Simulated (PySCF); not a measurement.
A structure optimised at PBE-D3(BJ)/def2-SVP, used in a PySCF frequency run:

```xyz
12

Al     0.0000     0.0000     0.7985
F      0.0000    -1.4436     1.6378
F      0.0000     1.4436     1.6378
N      0.0000     0.0000    -0.9741
C      0.0000    -1.2200    -1.7619
C      0.0000     1.2200    -1.7619
H     -0.8971    -1.2871    -2.4234
H      0.8971    -1.2871    -2.4234
H      0.0000    -2.1115    -1.1031
H      0.8971     1.2871    -2.4234
H     -0.8971     1.2871    -2.4234
H      0.0000     2.1115    -1.1031
```
Charge 0, spin multiplicity 1.

### Question
Write its SMILES, formula and point group.

### Answer
C[N](C)[Al]([F])[F], C2H6AlF2N, C2v

### Question
What are its rotational constants (standard atomic weights)?

### Answer
3.7757, 2.1590, 1.3982 GHz
